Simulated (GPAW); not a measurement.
# Ta2NO2 MXene monolayer in an electric field, part 2 of 2

Aim: the dipole that a field along the normal induces in Ta2NO2 MXene monolayer.

GPAW 26.7.0; GPAW, PAW setups; layer in a repeated cell with vacuum, relaxation of atoms and in-plane cell (the session's first sound run).

So far. Step 4 (In a field): The dipole is now -0.0514 e Å, against 1.2e-4 in the run without a field. Step 5 (Field on): The dipole is now -0.0257 e Å, against 1.2e-4 in the run without a field.

## 8. Field on

Level of this step: GPAW, PAW setups; slab in vacuum (GPAW).

Input file run.py:

```python
import json
import numpy as np
from ase import Atoms
from gpaw import GPAW, PW
from gpaw.external import ConstantElectricField

slab = Atoms(
    ['O', 'Ta', 'N', 'Ta', 'O'],
    positions=[
        [-0.00000, 1.79270, 7.00000],
        [1.55252, 0.89635, 8.09741],
        [0.00000, -0.00000, 9.30000],
        [-0.00000, 1.79270, 10.50260],
        [1.55252, 0.89635, 11.60001]],
    cell=[[3.10505, 0.0, 0.0], [-1.55252, 2.68905, 0.0], [0.0, 0.0, 18.6]],
    pbc=[True, True, False])

slab.calc = GPAW(mode=PW(500), xc='PBE', kpts={'size': (12, 12, 1), 'gamma': True},
                 occupations={'name': 'fermi-dirac', 'width': 0.05}, nbands='160%',
                 convergence={'density': 1e-05}, maxiter=200,
                 poissonsolver={'dipolelayer': 'xy'},
                 external=ConstantElectricField(0.1, [0, 0, 1]),
                 symmetry={'tolerance': 1e-3}, txt='slab.txt')
result = {}
energy = slab.get_potential_energy()
fermi = slab.calc.get_fermi_level()
v = slab.calc.get_electrostatic_potential().mean((0, 1)) - fermi
n = slab.calc.get_pseudo_density().mean((0, 1))
L = slab.cell[2, 2]
z = np.arange(len(v)) * L / len(v)
low, high = slab.positions[:, 2].min(), slab.positions[:, 2].max()
below, above = np.interp([low - 4.8, high + 4.8], z, v)
slopes = [np.interp(x, z, np.gradient(v, z)) for x in (low - 4.8, high + 4.8)]
eps = np.array([[slab.calc.get_eigenvalues(k, s) for k in range(len(slab.calc.get_ibz_k_points()))]
                for s in range(slab.calc.get_number_of_spins())]) - fermi
top, bottom = eps[eps < 0].max(), eps[eps > 0].min()
dipole = slab.get_dipole_moment()[2]
print(f'energy {energy:.4f} eV, Fermi level {fermi:.4f} eV, dipole {dipole:.5f} e A')
print(f'potential 4.8 A off the faces, from the Fermi level: lower {below:.4f} eV, upper {above:.4f} eV')
print(f'slope of the potential there: lower {slopes[0]:.5f}, upper {slopes[1]:.5f} eV/A')
print(f'nearest levels on the mesh: {top:.4f} and {bottom:.4f} eV')
print('magnetic moment', round(slab.get_magnetic_moment(), 3))
result.update(energy=energy, fermi=fermi, dipole=dipole, below=below, above=above, slopes=slopes, edges=[top, bottom],
              z=z.tolist(), v=v.tolist(), n=n.tolist(), positions=slab.positions.tolist(),
              forces=slab.get_forces(apply_constraint=False).tolist(), moments=slab.get_magnetic_moments().tolist())
json.dump(result, open('result.json', 'w'))
```

Started as:

```console
OMP_NUM_THREADS=1 OPENBLAS_NUM_THREADS=1 python run.py
```

Output:

```text
energy -46.1819 eV, Fermi level 0.8706 eV, dipole 0.02572 e A
potential 4.8 A off the faces, from the Fermi level: lower 5.5491 eV, upper 4.9917 eV
slope of the potential there: lower 0.00027, upper -0.00027 eV/A
nearest levels on the mesh: -0.0321 and 0.0202 eV
magnetic moment 0.0
```

Wall time 3.5 min (1 thread of Intel Xeon Platinum 8488C (Sapphire Rapids), shared host); peak memory 0.47 GiB.

The electrostatic potential energy of an electron (without an applied field's), less the Fermi level, planar mean by z:

z (Å), electrostatic potential energy of an electron (without an applied field's), less the Fermi level, planar mean (eV) and a bar from the least value:
```
      0.0        5.3 ##############################
      0.5        5.5 ##############################
      1.0        5.5 ##############################
      1.5        5.5 ##############################
      2.0        5.5 ##############################
      2.5        5.5 ##############################
      3.0        5.5 ##############################
      3.5        5.5 ##############################
      4.0        5.5 ##############################
      4.5        5.5 ##############################
      5.0        5.5 ##############################
      5.5        5.4 ##############################
      6.0        4.9 #############################
      6.5        1.1 ##########################
      7.0      -12.0 #############
      7.5      -13.1 ############
      8.0      -25.1 #
      8.5      -18.1 #######
      9.0      -11.5 ##############
      9.5      -13.1 ############
     10.0      -15.5 ##########
     10.5      -25.9 
     11.0      -15.6 ##########
     11.5      -12.9 ############
     12.0       -1.3 #######################
     12.5        4.0 #############################
     13.0        4.8 #############################
     13.5        5.0 #############################
     14.0        5.0 #############################
     14.5        5.0 #############################
     15.0        5.0 #############################
     15.5        5.0 #############################
     16.0        5.0 #############################
     16.5        5.0 #############################
     17.0        5.0 #############################
     17.5        5.0 #############################
     18.0        5.0 #############################
     18.5        5.2 ##############################
```

The dipole is now 0.0257 e Å, against 1.2e-4 in the run without a field.

## 9. In a field

run.py, as its differences from that of step 8:

```diff
@@ -21,3 +21,3 @@
                  poissonsolver={'dipolelayer': 'xy'},
-                 external=ConstantElectricField(0.1, [0, 0, 1]),
+                 external=ConstantElectricField(0.2, [0, 0, 1]),
                  symmetry={'tolerance': 1e-3}, txt='slab.txt')
```

Output:

```text
energy -46.1858 eV, Fermi level 0.8699 eV, dipole 0.05144 e A
potential 4.8 A off the faces, from the Fermi level: lower 5.8288 eV, upper 4.7141 eV
slope of the potential there: lower 0.00026, upper -0.00028 eV/A
nearest levels on the mesh: -0.0321 and 0.0202 eV
magnetic moment 0.0
```

The job ended after 3.4 min (1 thread; peak memory 0.47 GiB).

Electrostatic potential energy of an electron (without an applied field's), less the Fermi level, planar mean against z:

z (Å), electrostatic potential energy of an electron (without an applied field's), less the Fermi level, planar mean (eV) and a bar from the least value:
```
      0.0        5.3 #############################
      0.5        5.8 ##############################
      1.0        5.8 ##############################
      1.5        5.8 ##############################
      2.0        5.8 ##############################
      2.5        5.8 ##############################
      3.0        5.8 ##############################
      3.5        5.8 ##############################
      4.0        5.8 ##############################
      4.5        5.8 ##############################
      5.0        5.8 ##############################
      5.5        5.7 ##############################
      6.0        5.1 #############################
      6.5        1.4 ##########################
      7.0      -11.8 #############
      7.5      -12.9 ############
      8.0      -25.0 #
      8.5      -18.0 ########
      9.0      -11.5 ##############
      9.5      -13.1 ############
     10.0      -15.6 ##########
     10.5      -26.1 
     11.0      -15.8 ##########
     11.5      -13.1 ############
     12.0       -1.6 #######################
     12.5        3.8 ############################
     13.0        4.6 #############################
     13.5        4.7 #############################
     14.0        4.7 #############################
     14.5        4.7 #############################
     15.0        4.7 #############################
     15.5        4.7 #############################
     16.0        4.7 #############################
     16.5        4.7 #############################
     17.0        4.7 #############################
     17.5        4.7 #############################
     18.0        4.7 #############################
     18.5        5.1 #############################
```

The dipole is now 0.0514 e Å, against 1.2e-4 in the run without a field.

## 10. In a field

run.py, as its differences from that of step 9:

```diff
@@ -21,3 +21,3 @@
                  poissonsolver={'dipolelayer': 'xy'},
-                 external=ConstantElectricField(0.2, [0, 0, 1]),
+                 external=ConstantElectricField(0.3, [0, 0, 1]),
                  symmetry={'tolerance': 1e-3}, txt='slab.txt')
```

Output:

```text
energy -46.1922 eV, Fermi level 0.8688 eV, dipole 0.07716 e A
potential 4.8 A off the faces, from the Fermi level: lower 6.1093 eV, upper 4.4371 eV
slope of the potential there: lower 0.00026, upper -0.00028 eV/A
nearest levels on the mesh: -0.0321 and 0.0202 eV
magnetic moment 0.0
```

It took 3.5 min on 1 thread; peak memory 0.46 GiB.

The electrostatic potential energy of an electron (without an applied field's), less the Fermi level, planar mean by z:

```csv
z (Å),"electrostatic potential energy of an electron (without an applied field's), less the Fermi level, planar mean (eV)"
0.0,5.27
0.5,6.11
1.0,6.11
1.5,6.11
2.0,6.11
2.5,6.11
3.0,6.11
3.5,6.11
4.0,6.11
4.5,6.10
5.0,6.08
5.5,5.98
6.0,5.40
6.5,1.65
7.0,-11.6
7.5,-12.8
8.0,-24.8
8.5,-18.0
9.0,-11.5
9.5,-13.2
10.0,-15.6
10.5,-26.2
11.0,-16.0
11.5,-13.3
12.0,-1.81
12.5,3.50
13.0,4.29
13.5,4.41
14.0,4.43
14.5,4.43
15.0,4.44
15.5,4.44
16.0,4.44
16.5,4.44
17.0,4.44
17.5,4.44
18.0,4.44
18.5,5.03
```

The dipole is now 0.0772 e Å, against 1.2e-4 in the run without a field.

## 11. The series

The members are put on one axis.

This step: induced dipole against applied field (GPAW 26.7.0).

The dipole along the normal by field:

```csv
field (V/Å),dipole along the normal (e·Å)
-0.200,-0.0514
-0.100,-0.0257
-0.050,-0.0129
0.000,1.2e-4
0.050,0.0129
0.100,0.0257
0.200,0.0514
0.300,0.0772
```

## 12. Results

| Property | Result |
| --- | --- |
| work function, both faces | 5.27 eV |
| dipole along the normal | 1.2e-4 e Å |
| induced dipole per field | 0.257 e Å per V/Å |
| out-of-plane polarisability per area, α/(ε0 A) | 5.57 Å |

**Reading.** The field induces 0.257 e Å per V/Å, a polarisable thickness α/(ε0 A) of 5.57 Å beside 4.60 Å between the outermost nuclei. A perfect conductor would give the distance between its two image planes; a dielectric of thickness t gives t(1 - 1/ε). The induced dipole is linear in the field over this range. The cell holds an odd number of electrons, so without spin polarisation it must come out metallic and without a moment, whatever its true state. The layer's cell and atoms come from the relaxation; spin-orbit coupling and temperature are left out.

[Logs are printed without paths, hosts, clocks, repeated set-up lines and the standing remarks that a program may print on its own settings, such as how far it seeks lower states.]

[Hosts, paths, dates, database ids (printed as entryN), source tags and the programs' standing remarks are cut or masked in the printed files.]
